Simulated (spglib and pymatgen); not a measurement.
Simulated powder pattern, Co Kα, λ = 1.79026 Å (kinematic, ideal powder, no thermal factors, no anomalous dispersion; the 14 strongest lines at most, above 1 %, up to 2θ = 90°):

```json
[
 {"2θ (°)": "18.70", "I/Imax (%)": "70"},
 {"2θ (°)": "19.33", "I/Imax (%)": "29"},
 {"2θ (°)": "19.68", "I/Imax (%)": "47"},
 {"2θ (°)": "26.92", "I/Imax (%)": "28"},
 {"2θ (°)": "28.72", "I/Imax (%)": "22"},
 {"2θ (°)": "31.67", "I/Imax (%)": "84"},
 {"2θ (°)": "32.65", "I/Imax (%)": "23"},
 {"2θ (°)": "32.86", "I/Imax (%)": "23"},
 {"2θ (°)": "33.87", "I/Imax (%)": "100"},
 {"2θ (°)": "36.56", "I/Imax (%)": "23"},
 {"2θ (°)": "37.13", "I/Imax (%)": "80"},
 {"2θ (°)": "37.79", "I/Imax (%)": "30"},
 {"2θ (°)": "39.59", "I/Imax (%)": "41"},
 {"2θ (°)": "53.69", "I/Imax (%)": "37"}
]
```

Question: Which structure gives this pattern?
A. K3V(SO5)2, P2₁ (No. 4), a = 7.5345 Å, b = 7.3952 Å, c = 10.2328 Å, α = γ = 90.00°, β = 103.74°
B. K2LiVS4, Cc (No. 9), a = 10.7002 Å, b = 8.5211 Å, c = 18.2234 Å, α = γ = 90.00°, β = 94.84°
C. KVSO6, P2₁2₁2₁ (No. 19), a = 5.5584 Å, b = 8.6406 Å, c = 11.2655 Å, α = β = γ = 90.00°
D. K3V(SO)2, P2₁/c (No. 14), a = 10.7064 Å, b = 7.3983 Å, c = 11.8292 Å, α = γ = 90.00°, β = 121.83°

Answer: B, K2LiVS4, Cc (No. 9), a = 10.7002 Å, b = 8.5211 Å, c = 18.2234 Å, α = γ = 90.00°, β = 94.84°

Other candidates: K3V(SO)2, DFT-relaxed, Materials Project mp-560426; K3V(SO5)2, DFT-relaxed, Materials Project mp-976313; KVSO6, DFT-relaxed, Materials Project mp-554334.

The structure is the DFT-relaxed one (GGA, GGA+U or r2SCAN) of Materials Project entry mp-767165. (spglib and pymatgen; tolerance 0.01 Å.)
